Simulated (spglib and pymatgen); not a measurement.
A powder of Ti₃Nb(AlC)₂ is trigonal.

Simulated powder pattern, Cu Kα, λ = 1.54184 Å (kinematic, ideal powder, no thermal factors, no anomalous dispersion; the 18 strongest lines at most, above 1 %, up to 2θ = 90°):

```
2θ (°)  I/Imax (%)
------  ----------
6.38            33
12.77           36
19.21          3.5
25.71          3.5
33.74           20
34.37           12
36.21          4.9
38.99           19
39.11          100
42.89          6.2
47.39          3.5
52.49           18
58.10          3.2
60.34           19
70.70           15
74.21           16
74.29           13
84.05          4.2
```

Task: What lattice and cell parameters give these lines?

Result: Centring P, a = b = 3.068 Å, c = 13.861 Å, α = β = 90.00°, γ = 120.00°. Lines: 6.38° (0001), 12.77° (0002), 19.21° (0003), 25.71° (0004), 33.74° (1 0 -1 0), 34.37° (1 0 -1 1)+(0 1 -1 1), 36.21° (0 1 -1 2)+(1 0 -1 2), 38.99° (0006), 39.11° (0 1 -1 3)+(1 0 -1 3), 42.89° (0 1 -1 4)+(1 0 -1 4), 47.39° (0 1 -1 5)+(1 0 -1 5), 52.49° (1 0 -1 6)+(0 1 -1 6), 58.10° (1 0 -1 7)+(0 1 -1 7), 60.34° (1 1 -2 0), 70.70° (0 1 -1 9)+(1 0 -1 9), 74.21° (1 1 -2 6), 74.29° (2 0 -2 3)+(0 2 -2 3), 84.05° (0 2 -2 6)+(2 0 -2 6). The structure behind the pattern has space group P3m1 (No. 156); the lines alone need not fix it.

The structure is the DFT-relaxed one (GGA, GGA+U or r2SCAN) of Materials Project entry mp-1217102. By spglib and pymatgen, symprec 0.01 Å.
